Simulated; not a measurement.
A self-consistent single point of GeO2 (P4_2/mnm, 6 atoms in the cell) with the unnamed code.

Level of theory: PBE (plane waves, PAW; the unnamed code).

```yaml
crystal:
  lattice:
    - [4.49846, 0.00000, 0.00000]
    - [0.00000, 4.49846, 0.00000]
    - [0.00000, 0.00000, 2.93260]
  atoms:
    - { symbol: Ge, position: [0.50000, 0.50000, 0.50000] }
    - { symbol: Ge, position: [0.00000, 0.00000, 0.00000] }
    - { symbol: O, position: [0.69423, 0.69423, 0.00000] }
    - { symbol: O, position: [0.30577, 0.30577, 0.00000] }
    - { symbol: O, position: [0.80577, 0.19423, 0.50000] }
    - { symbol: O, position: [0.19423, 0.80577, 0.50000] }
```

Reference input (self-consistent single point, DFT, HSE06, plane waves, default PAW files made with PBE): basis.ecutwfc = 30.9 Ry; kpoints.mp_grid.grid = 4 4 6; hamiltonian.xc = hse06; hamiltonian.pseudopotentials = {kind: paw} (the program's default PAW files); scf.occupations.method = fermi_dirac; scf.occupations.width = 0.0037 Ry. This run's input differs from it in these lines:

Input for the unnamed code:
```diff
@@ -17,3 +17,3 @@
 hamiltonian:
-  xc: hse06
+  xc: pbe
   pseudopotentials: { kind: paw }
```

Output, abridged:

```
SCF iter   1: F=—  HF=-10859.319606 eV  |F-HF|=—  |Δ(HF+E_count)|=         —  Δρ=1.37e-3  dr2=2.80e-4  ethr=1.77e-3  ⟨swp⟩=5.9  Hψ=3128  notcnv=0
all-band conjugate gradients solve this SCF's bands
preconditioner: auto → Resta (q_TF=auto, 2.669 Å⁻¹)
SCF iter   2: F=—  HF=-10859.319075 eV  |F-HF|=—  |Δ(HF+E_count)|=   5.30e-4  Δρ=7.43e-4  dr2=1.07e-4  ethr=5.38e-7  ⟨swp⟩=2.1  Hψ=1586  notcnv=0  defer=1
   [... lines left out ...]
SCF iter   4: F=—  HF=-10859.319410 eV  |F-HF|=—  |Δ(HF+E_count)|=   2.88e-5  Δρ=9.46e-5  dr2=3.22e-6  ethr=4.13e-8  ⟨swp⟩=2.0  Hψ=1261  notcnv=0  defer=1
SCF iter   5: F=—  HF=-10859.319411 eV  |F-HF|=—  |Δ(HF+E_count)|=   5.54e-7  Δρ=2.93e-5  dr2=3.69e-7  ethr=6.19e-9  ⟨swp⟩=2.0  Hψ=1293  notcnv=0  defer=1
SCF iter   6: F=—  HF=-10859.319411 eV  |F-HF|=—  |Δ(HF+E_count)|=   4.57e-7  Δρ=1.63e-5  dr2=1.09e-7  ethr=1.92e-10  ⟨swp⟩=7.8  Hψ=3193  notcnv=0
SCF iter   7: F=-10859.319411 eV  HF=-10859.319411 eV  |F-HF|=2.56e-10  |Δ(HF+E_count)|=   1.20e-8  Δρ=2.80e-6  dr2=2.33e-9  ethr=1.92e-10  ⟨swp⟩=4.0  Hψ=2398  notcnv=0
SCF 1 converged in 7 iterations: F = -10859.319411 eV  dr2 = 2.33e-9
Free energy (F): -10859.319411 eV
Internal energy: -10859.319410 eV  (E = F + TS)
E sigma→0 (E₀):  -10859.319411 eV
Entropy (-TS):   -0.000002 eV (-0.000 meV/atom)
Fermi energy:    9.875486 eV
--- Forces (eV/Å), atoms counted from 1 ---
  atom   1  Ge    -0.00000000    -0.00000000    -0.00000000
  atom   2  Ge     0.00000000    -0.00000000    -0.00000000
  atom   3  O     -0.17828625    -0.17828625    -0.00000000
  atom   4  O      0.17828625     0.17828625     0.00000000
  atom   5  O      0.17828625    -0.17828625     0.00000000
  atom   6  O     -0.17828625     0.17828625    -0.00000000
--- Stress (GPa, compression-positive) ---
       -3.185820       0.000000       0.000000
        0.000000      -3.185820       0.000000
        0.000000       0.000000      -5.410750
  P = ⅓ Tr σ = -3.9275 GPa (-39.275 kbar)
  The stress holds the Pulay correction. Without it, at fixed plane waves, as pw.x and ABINIT print it: P = -4.7429 GPa
```

The run converged in 7 iterations. Against the reference run the pressure goes from -15.87 to -3.93 GPa, the largest force goes from 0.416 to 0.252 eV/Å and the gap on the mesh goes from 2.793 to 0.950 eV.

The starting cell comes from a database of computed structures (which also holds hypothetical and non-ambient phases and stackings), without a prior relaxation at this level. Its lattice was rescaled by a random factor within 2.5 % of one. With a pressure of about -4 GPa the cell is away from its equilibrium volume at this level. The unnamed code's pressure includes its estimate of the finite-basis (Pulay) stress. Without the estimate this run gives -4.74 GPa.
